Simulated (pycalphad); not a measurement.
## Phase fractions of Cu-17.6Cr (at.%)

Source of the numbers: pycalphad with the COST 507 light-alloy database (1999); pressure 1 atm. These are 1990s assessments: newer ones move some temperatures and phases. Phase fractions are per mole of atoms. Diffusion is slow at the low end, where real alloys seldom reach equilibrium.

| T (K) | LIQUID | BCC_A2 | FCC_A1 |
|---|---|---|---|
| 1800 | 1.000 | - | - |
| 1725 | 0.966 | 0.034 | - |
| 1650 | 0.902 | 0.098 | - |
| 1575 | 0.874 | 0.126 | - |
| 1500 | 0.858 | 0.142 | - |
| 1425 | 0.847 | 0.153 | - |
| 1350 | 0.839 | 0.161 | - |
| 1275 | - | 0.172 | 0.828 |
| 1200 | - | 0.174 | 0.826 |
| 1125 | - | 0.175 | 0.825 |
| 1050 | - | 0.175 | 0.825 |
| 975 | - | 0.176 | 0.824 |
| 900 | - | 0.176 | 0.824 |
| 825 | - | 0.176 | 0.824 |
| 750 | - | 0.176 | 0.824 |
| 675 | - | 0.176 | 0.824 |
| 600 | - | 0.176 | 0.824 |
| 525 | - | 0.176 | 0.824 |

FCC_A1 is fcc; BCC_A2 is bcc.
